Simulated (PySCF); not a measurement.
Gas-phase reaction: H₃SiNH₂ + 2 H₃SiSiCl₃ ⇌ trisilylamine + 2 SiHCl₃

Energies from PySCF, thermal terms from the rigid-rotor harmonic-oscillator model, ideal gas at 1 bar. † marks an energy on the PBE0/def2-TZVP geometry and frequencies; other levels use their own. CCSD(T) freezes the core. 6-31G* has spherical d functions here. All species are closed-shell singlets. B3LYP is the form with VWN-RPA correlation. H₃SiNH₂, H₃SiSiCl₃: computed as isolated molecules; such fragments, hydroxides, amides, oligomers or adducts are transient or little studied in the gas. CCSD(T) isn't extrapolated to the basis-set limit.

```csv
level,"ΔH°(298 K), kJ"
B3LYP/6-31G*,…
B3LYP/def2-TZVP†,-108
CCSD(T)/def2-SVP†,-118
HF/6-31G*,-129
r2SCAN/def2-TZVP†,…
LDA/def2-TZVP†,…
ωB97M-V/def2-TZVP†,-122
ωB97X-V/def2-TZVP†,…
```

Problem. Fill in the missing entries.

Solution. 
- B3LYP/6-31G*, ΔH°(298 K), kJ: -90
- r2SCAN/def2-TZVP†, ΔH°(298 K), kJ: -104
- LDA/def2-TZVP†, ΔH°(298 K), kJ: -83
- ωB97X-V/def2-TZVP†, ΔH°(298 K), kJ: -112
